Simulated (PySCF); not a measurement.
ClO3Re (SMILES [O]=[Re](=[O])(=[O])[Cl]), singlet, geometry from GFN2-xTB (such geometries of metal compounds can be far from the true shape) (core potentials on Re); PySCF with PBE0/def2-SVP.

PySCF was given this input:
```python
from pyscf import gto, scf, dft

mol = gto.Mole()
mol.atom = '''
    Re    0.168127   -0.013475   -0.119101
    O     1.159726    1.265713    0.262769
    O     0.904925   -1.467002    0.212262
    O    -0.329928    0.062255   -1.703911
    Cl   -1.558074    0.124877    1.103743
'''
mol.basis = 'def2-svp'
mol.ecp = {'Re': 'def2-svp'}
mol.charge = 0
mol.spin = 0
mol.verbose = 4
mol.build()

mf = dft.RKS(mol)
mf.xc = 'pbe0'
mf.kernel()
mo_i, mo_e, stable_i, stable_e = mf.stability(internal=True, external=True, return_status=True, nroots=6, tol=1e-6)
print('internally stable:', stable_i, ' externally stable:', stable_e)
if not stable_e:
    umf = mf.to_uhf() if not hasattr(mf, 'xc') else mf.to_uks()
    umf.scf_summary = {}
    umf.kernel(umf.make_rdm1(mo_e, umf.mo_occ))
```

The log (banner, timings and long lists left out):

```
PySCF version 2.14.0

[INPUT] verbose = 4
[INPUT] num. atoms = 5
[INPUT] num. electrons = 56
[INPUT] charge = 0
[INPUT] spin (= nelec alpha-beta = 2S) = 0
[INPUT] symmetry False subgroup None
[INPUT] Mole.unit = angstrom
[INPUT] Symbol           X                Y                Z      unit          X                Y                Z       unit  Magmom
[INPUT]  1 Re     0.168127000000  -0.013475000000  -0.119101000000 AA    0.317713984145  -0.025464059529  -0.225068271162 Bohr   0.0
[INPUT]  2 O      1.159726000000   1.265713000000   0.262769000000 AA    2.191564519537   2.391850922302   0.496561444026 Bohr   0.0
[INPUT]  3 O      0.904925000000  -1.467002000000   0.212262000000 AA    1.710060413272  -2.772232004189   0.401117046652 Bohr   0.0
[INPUT]  4 O     -0.329928000000   0.062255000000  -1.703911000000 AA   -0.623473560826   0.117644899885  -3.219925130634 Bohr   0.0
[INPUT]  5 Cl    -1.558074000000   0.124877000000   1.103743000000 AA   -2.944333141806   0.235983329257   2.085771981906 Bohr   0.0

nuclear repulsion = 285.660828253845
number of shells = 38
number of NR pGTOs = 165
number of NR cGTOs = 92
basis = def2-svp
ecp = {'Re': 'def2-svp'}

******** <class 'pyscf.dft.rks.RKS'> ********
method = RKS
initial guess = minao
damping factor = 0
level_shift factor = 0
DIIS = <class 'pyscf.scf.diis.CDIIS'>
diis_start_cycle = 1
diis_space = 8
diis_damp = 0
SCF conv_tol = 1e-09
SCF conv_tol_grad = None
SCF max_cycles = 50
direct_scf = True
direct_scf_tol = 1e-13
XC library pyscf.dft.libxc version 7.1.2
    S. Lehtola, C. Steigemann, M. J. T. Oliveira, and M. A. L. Marques,  SoftwareX 7, 1–5 (2018)
XC functionals = pbe0
    C. Adamo and V. Barone,  J. Chem. Phys. 110, 6158 (1999)
    M. Ernzerhof and G. E. Scuseria,  J. Chem. Phys. 110, 5029 (1999)
radial grids:
    Treutler-Ahlrichs [JCP 102, 346 (1995); DOI:10.1063/1.469408] (M4) radial grids

becke partition: Becke, JCP 88, 2547 (1988); DOI:10.1063/1.454033
pruning grids: <function nwchem_prune>
grids dens level: 3
symmetrized grids: False
atomic radii adjust function: <function treutler_atomic_radii_adjust>
small_rho_cutoff = 0
Set gradient conv threshold to 3.16228e-05
Initial guess from minao.
tot grids = 85440
init E= -751.345836312693
cycle= 1 E= -763.027818892015  delta_E= -11.7  |g|= 1.67  |ddm|= 7.93
cycle= 2 E= -759.30439147367  delta_E= 3.72  |g|= 4.48  |ddm|=  4.6
cycle= 3 E= -763.531830162757  delta_E= -4.23  |g|= 0.352  |ddm|= 3.77
cycle= 4 E= -763.554786141324  delta_E= -0.023  |g|= 0.136  |ddm|= 0.481
cycle= 5 E= -763.558564496805  delta_E= -0.00378  |g|= 0.0631  |ddm|= 0.211
cycle= 6 E= -763.559702573913  delta_E= -0.00114  |g|= 0.00419  |ddm|= 0.075
cycle= 7 E= -763.559706772779  delta_E= -4.2e-06  |g|= 0.00135  |ddm|= 0.00551
cycle= 8 E= -763.559707123744  delta_E= -3.51e-07  |g|= 0.000369  |ddm|= 0.00121
cycle= 9 E= -763.55970709127  delta_E= 3.25e-08  |g|= 0.000564  |ddm|= 0.000609
cycle= 10 E= -763.559707154964  delta_E= -6.37e-08  |g|= 4.58e-05  |ddm|= 0.000405
cycle= 11 E= -763.559707155574  delta_E= -6.1e-10  |g|= 5.65e-06  |ddm|= 6.11e-05
Extra cycle  E= -763.559707155567  delta_E= 6.82e-12  |g|= 1.01e-05  |ddm|= 1.32e-05
converged SCF energy = -763.559707155567
rhf_internal: lowest eigs of H = [0.77055269 0.77055585 0.77560926 0.78579265 0.83865021 0.83865393]
<class 'pyscf.dft.rks.RKS'> wavefunction is stable in the internal stability analysis
rhf_real2complex: lowest eigs of H = [0.17355956 0.17356015 0.19074881 0.19607734 0.19833807 0.19833875]
<class 'pyscf.dft.rks.RKS'> wavefunction is stable in the real -> complex stability analysis
rhf_external: lowest eigs of H = [0.12317786 0.1231787  0.13196935 0.14521329 0.14574265 0.14574281]
<class 'pyscf.dft.rks.RKS'> wavefunction is stable in the RHF/RKS -> UHF/UKS stability analysis
internally stable: True  externally stable: True
```
